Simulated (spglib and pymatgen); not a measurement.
This cell was written in a non-standard basis with a shifted origin.

```
LiNbN2
1.0
   -3.97652    -1.15822     0.92602
   -2.23473     6.95800    -0.89371
   -5.03811    -2.26203    -5.01326
Li N Nb
4 8 4
Cartesian
 -4.94987   2.58400  -0.14556
 -6.11716   4.01388  -3.36974
 -7.35540  -0.42620  -4.51511
 -6.18811  -1.85607  -1.29092
 -5.30500   2.17622  -2.18062
-10.46736   2.50563  -4.48621
 -4.26953  -1.00358  -1.71121
 -8.03574   3.16138  -2.94946
 -1.83791  -0.34782  -0.17445
 -7.00027  -0.01842  -2.48004
 -3.05846   3.40824  -0.71789
 -9.24681  -1.25043  -3.94277
 -8.40729   2.87131  -4.90776
 -3.89799  -0.71350   0.24710
 -4.94509   0.34217  -2.92903
 -7.36018   1.81564  -1.73164
```

Q: What is the symmetry of this crystal? Give space group, standard cell and sites.

A: Orthorhombic, point group mmm, Pearson symbol oP16; the primitive cell holds 16 atoms. Sites, in one of the equivalent choices of origin:

Space group Pnma (No. 62); a = 6.1335 Å, b = 4.2440 Å, c = 7.3625 Å, α = β = γ = 90.00°

```json
[
 {"atom": "Li", "site": "4c", "symmetry": ".m.", "x": "0.4230", "y": "0.2500", "z": "0.3924"},
 {"atom": "Nb", "site": "4c", "symmetry": ".m.", "x": "0.0821", "y": "0.7500", "z": "0.3655"},
 {"atom": "N", "site": "4c", "symmetry": ".m.", "x": "0.0898", "y": "0.2500", "z": "0.8551"},
 {"atom": "N", "site": "4c", "symmetry": ".m.", "x": "0.0797", "y": "0.2500", "z": "0.3966"}
]
```

The structure is the DFT-relaxed one (GGA, GGA+U or r2SCAN) of Materials Project entry mp-1029903. (spglib and pymatgen; tolerance 0.01 Å.)
